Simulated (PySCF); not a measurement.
Gas-phase reaction: 4 CH₃ → 3 H₂ + C₄H₆ (butadiene)

Energies from PySCF, thermal terms from the rigid-rotor harmonic-oscillator model, ideal gas at 1 bar. The comparison is the NASA 1993 polynomial table, which mixes measured and estimated data. † marks an energy on the PBE0/def2-TZVP geometry and frequencies; other levels use their own. MP2 and CCSD(T) freeze the core. 6-31G* has spherical d functions here. Open shells (unrestricted): CH₃ (multiplicity 2); the rest are closed-shell singlets. MP2 isn't extrapolated to the basis-set limit. CCSD(T) isn't extrapolated to the basis-set limit.

| level | ΔH°(298 K), kJ |
|---|---|
| table | -477.6 |
| CCSD(T)/def2-TZVPP† | -453.4 |
| HF/6-31G* | ? |
| MP2/def2-TZVPP† | ? |
| PBE0/def2-SVP† | -428.1 |
| PBE0/def2-TZVP | ? |

Problem. Complete the blanks.

Solution. 
- HF/6-31G*, ΔH°(298 K), kJ: -174.2
- MP2/def2-TZVPP†, ΔH°(298 K), kJ: -481.1
- PBE0/def2-TZVP, ΔH°(298 K), kJ: -423.2
